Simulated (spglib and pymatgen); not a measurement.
```cif
data_Er2Pt4Sn2
_chemical_formula_sum 'Er2 Sn2 Pt4'
_space_group_name_H-M_alt 'P63/mmc'
_space_group_IT_number 194
_space_group_name_Hall '-P 6c 2c'
_cell_length_a 4.51028
_cell_length_b 4.51028
_cell_length_c 9.01111
_cell_angle_alpha 90.000
_cell_angle_beta 90.000
_cell_angle_gamma 120.000
loop_
_atom_site_label
_atom_site_type_symbol
_atom_site_symmetry_multiplicity
_atom_site_Wyckoff_symbol
_atom_site_fract_x
_atom_site_fract_y
_atom_site_fract_z
_atom_site_occupancy
Er1 Er 2 c 0.33333 0.66667 0.25000 1
Sn1 Sn 2 a 0.00000 0.00000 0.00000 1
Pt1 Pt 4 f 0.66667 0.33333 0.08930 1
```

Do the factor-group analysis of the Γ-point phonons.

Point group 6/mmm, 8 atoms in the primitive cell, 24 modes. Γ = A1g + 2B1g + E1g + 2E2g + 3A2u + 2B2u + 3E1u + 2E2u. Acoustic: A2u + E1u. IR active: 2A2u + 2E1u. Raman active: A1g + E1g + 2E2g. Silent: 2B1g + 2B2u + 2E2u. (Labels as in phonopy's character tables, standard setting.)

The structure is the DFT-relaxed one (GGA, GGA+U or r2SCAN) of Materials Project entry mp-30611. By spglib and pymatgen, symprec 0.01 Å.
